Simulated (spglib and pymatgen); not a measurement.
Ti4CN3 in R-3m

Space group R-3m, hexagonal axes (No. 166); a = b = 3.013 Å, c = 29.569 Å, α = β = 90.00°, γ = 120.00°

```
atom  site  symmetry       x       y       z
----  ----  --------  ------  ------  ------
Ti      6c        3m  0.0000  0.0000  0.3744
Ti      6c        3m  0.0000  0.0000  0.1253
C       3b       -3m  0.0000  0.0000  0.5000
N       6c        3m  0.0000  0.0000  0.2512
N       3a       -3m  0.0000  0.0000  0.0000
```

In the conventional cell, repeated periodically, the N atom at (0.0000, 0.0000, 0.0000) of the first cell is removed; no atom relaxes.

Task: What space group results, and how do the sites split?

Result: Trigonal, point group -3m (order 12, from 12), Pearson symbol hP23. (No energy is implied.) Sites in one of the equivalent settings:

Space group P-3m1 (No. 164); a = 3.0130 Å, b = 3.0130 Å, c = 29.5694 Å, α = 90.00°, β = 90.00°, γ = 120.00°

```json
[
 {"atom": "Ti", "site": "2d", "symmetry": "3m.", "x": "0.3333", "y": "0.6667", "z": "0.0410"},
 {"atom": "Ti", "site": "2d", "symmetry": "3m.", "x": "0.3333", "y": "0.6667", "z": "0.2923"},
 {"atom": "Ti", "site": "2c", "symmetry": "3m.", "x": "0.0000", "y": "0.0000", "z": "0.1253"},
 {"atom": "Ti", "site": "2d", "symmetry": "3m.", "x": "0.6667", "y": "0.3333", "z": "0.2080"},
 {"atom": "C", "site": "2d", "symmetry": "3m.", "x": "0.3333", "y": "0.6667", "z": "0.1667"},
 {"atom": "N", "site": "2c", "symmetry": "3m.", "x": "0.0000", "y": "0.0000", "z": "0.2512"},
 {"atom": "N", "site": "2d", "symmetry": "3m.", "x": "0.6667", "y": "0.3333", "z": "0.0822"},
 {"atom": "N", "site": "2d", "symmetry": "3m.", "x": "0.6667", "y": "0.3333", "z": "0.3333"},
 {"atom": "Ti", "site": "2c", "symmetry": "3m.", "x": "0.0000", "y": "0.0000", "z": "0.3744"},
 {"atom": "Ti", "site": "2d", "symmetry": "3m.", "x": "0.6667", "y": "0.3333", "z": "0.4586"},
 {"atom": "C", "site": "1b", "symmetry": "-3m.", "x": "0.0000", "y": "0.0000", "z": "0.5000"},
 {"atom": "N", "site": "2d", "symmetry": "3m.", "x": "0.3333", "y": "0.6667", "z": "0.4155"}
]
```

The structure is the DFT-relaxed one (GGA, GGA+U or r2SCAN) of Materials Project entry mp-1217107. Analysis: spglib and pymatgen, 0.01 Å.
